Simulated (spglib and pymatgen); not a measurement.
```yaml
crystal:
  lattice:
    - [6.17291, 0.00000, 0.00000]
    - [-3.03574, 5.38335, 0.00000]
    - [-0.50680, -0.63705, 15.35312]
  atoms:
    - { symbol: Ba, position: [0.31900, 0.64740, 0.40680] }
    - { symbol: Ba, position: [0.68100, 0.35260, 0.59320] }
    - { symbol: Ba, position: [0.65600, 0.33080, 0.90280] }
    - { symbol: Ba, position: [0.34400, 0.66920, 0.09720] }
    - { symbol: Ba, position: [0.97960, 0.00200, 0.25050] }
    - { symbol: Ba, position: [0.02040, 0.99800, 0.74950] }
    - { symbol: Sr, position: [0.00000, 0.00000, 0.00000] }
    - { symbol: Sr, position: [0.00000, 0.00000, 0.50000] }
    - { symbol: Sb, position: [0.30090, 0.63960, 0.84390] }
    - { symbol: Sb, position: [0.69910, 0.36040, 0.15610] }
    - { symbol: Sb, position: [0.63680, 0.30520, 0.34320] }
    - { symbol: Sb, position: [0.36320, 0.69480, 0.65680] }
    - { symbol: O, position: [0.22390, 0.41970, 0.56870] }
    - { symbol: O, position: [0.77610, 0.58030, 0.43130] }
    - { symbol: O, position: [0.89410, 0.22630, 0.10240] }
    - { symbol: O, position: [0.10590, 0.77370, 0.89760] }
    - { symbol: O, position: [0.25950, 0.90720, 0.59580] }
    - { symbol: O, position: [0.74050, 0.09280, 0.40420] }
    - { symbol: O, position: [0.56940, 0.75520, 0.93450] }
    - { symbol: O, position: [0.43060, 0.24480, 0.06550] }
    - { symbol: O, position: [0.46420, 0.50820, 0.75300] }
    - { symbol: O, position: [0.53580, 0.49180, 0.24700] }
    - { symbol: O, position: [0.90120, 0.69340, 0.11130] }
    - { symbol: O, position: [0.09880, 0.30660, 0.88870] }
    - { symbol: O, position: [0.69910, 0.85310, 0.61290] }
    - { symbol: O, position: [0.30090, 0.14690, 0.38710] }
    - { symbol: O, position: [0.05090, 0.53610, 0.72920] }
    - { symbol: O, position: [0.94910, 0.46390, 0.27080] }
    - { symbol: O, position: [0.51650, 0.05320, 0.23170] }
    - { symbol: O, position: [0.48350, 0.94680, 0.76830] }
```

Problem. Convert this structure to an XYZ file.

Solution. 
```xyz
30
Lattice="6.1729 0.0000 0.0000 -3.0357 5.3833 0.0000 -0.5068 -0.6371 15.3531" Properties=species:S:1:pos:R:3 pbc="T T T"
Ba    -0.2023     3.2260     6.2457
Ba     2.8327     1.5203     9.1075
Ba     2.5877     1.2057    13.8608
Ba     0.0427     3.5406     1.4923
Ba     5.9140    -0.1488     3.8460
Ba    -3.2836     4.8951    11.5072
Sr     0.0000     0.0000     0.0000
Sr    -0.2534    -0.3185     7.6766
Sb    -0.5119     2.9056    12.9565
Sb     3.1423     1.8407     2.3966
Sb     2.8305     1.4244     5.2692
Sb    -0.2001     3.3219    10.0839
O     -0.1802     1.8971     8.7313
O      2.8106     2.8492     6.6218
O      4.7803     1.1530     1.5722
O     -2.1499     3.5933    13.7810
O     -1.4541     4.5042     9.1474
O      4.0845     0.2421     6.2057
O      0.7487     3.4702    14.3475
O      1.8817     1.2761     1.0056
O      0.9411     2.2561    11.5609
O      1.6893     2.4902     3.7922
O      3.4016     3.6619     1.7088
O     -0.7713     1.0844    13.6443
O      1.4151     4.2021     9.4099
O      1.2153     0.5442     5.9432
O     -1.6828     2.4215    11.1955
O      4.3132     2.3248     4.1576
O      2.9094     0.1388     3.5573
O     -0.2790     4.6075    11.7958
```

Structure: Materials Project mp-555078, relaxed with DFT. By spglib and pymatgen, symprec 0.01 Å.
